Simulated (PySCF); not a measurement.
Gas-phase reaction: B3O3H3 + F2O ⇌ BF(OH)2 + B2O2 + HF

Energies from PySCF (xtb for GFN2), thermal terms from the rigid-rotor harmonic-oscillator model, ideal gas at 1 bar. † marks an energy on the PBE0/def2-TZVP geometry and frequencies; other levels use their own. MP2 and CCSD(T) freeze the core. 6-31G* has spherical d functions here. All species are closed-shell singlets. B3LYP is the form with VWN-RPA correlation. BF(OH)2: computed as isolated molecules; such fragments, hydroxides, amides, oligomers or adducts are transient or little studied in the gas. MP2 isn't extrapolated to the basis-set limit; its ΔH°(298 K) is -703.5 kJ in def2-SVP and -698.0 kJ in def2-TZVPP. CCSD(T) isn't extrapolated to the basis-set limit; its ΔH°(298 K) is -645.4 kJ in def2-SVP and -637.8 kJ in def2-TZVPP. The harmonic model lacks anharmonicity and excited electronic states, which grow with temperature; levels with a mode under 35 cm⁻¹ are left out. Internal rotation in BF(OH)2 is treated as a harmonic vibration of one conformer, which makes the entropy rough. Warning, large T1 diagnostic: B2O2 (CCSD(T)/def2-TZVPP†).

```json
[
 {"level": "B3LYP/6-31G*", "ΔE electronic, kJ": "-502", "ΔH°(298 K), kJ": "-497", "ΔS°(298 K), J/K": "164", "ΔG°(1800 K), kJ": "-803"},
 {"level": "B3LYP/def2-TZVP†", "ΔE electronic, kJ": "-616", "ΔH°(298 K), kJ": "-608", "ΔS°(298 K), J/K": "164", "ΔG°(1800 K), kJ": "-915"},
 {"level": "CCSD(T)/def2-TZVPP†", "ΔE electronic, kJ": "-646", "ΔH°(298 K), kJ": "-638", "ΔS°(298 K), J/K": "164", "ΔG°(1800 K), kJ": "-945"},
 {"level": "GFN2-xTB", "ΔE electronic, kJ": "-410", "ΔH°(298 K), kJ": "-401", "ΔS°(298 K), J/K": "168", "ΔG°(1800 K), kJ": "-709"},
 {"level": "MP2/def2-SVP†", "ΔE electronic, kJ": "-712", "ΔH°(298 K), kJ": "-704", "ΔS°(298 K), J/K": "164", "ΔG°(1800 K), kJ": "-1011"},
 {"level": "MP2/def2-TZVPP†", "ΔE electronic, kJ": "-706", "ΔH°(298 K), kJ": "-698", "ΔS°(298 K), J/K": "164", "ΔG°(1800 K), kJ": "-1005"},
 {"level": "PBE0/def2-SVP†", "ΔE electronic, kJ": "-585", "ΔH°(298 K), kJ": "-577", "ΔS°(298 K), J/K": "164", "ΔG°(1800 K), kJ": "-885"},
 {"level": "LDA/def2-TZVP†", "ΔE electronic, kJ": "-544", "ΔH°(298 K), kJ": "-536", "ΔS°(298 K), J/K": "164", "ΔG°(1800 K), kJ": "-843"},
 {"level": "ωB97X-V/def2-TZVP†", "ΔE electronic, kJ": "-580", "ΔH°(298 K), kJ": "-572", "ΔS°(298 K), J/K": "164", "ΔG°(1800 K), kJ": "-879"}
]
```
ΔH° is lowest at MP2/def2-SVP† and highest at GFN2-xTB. No reference value is set beside these.
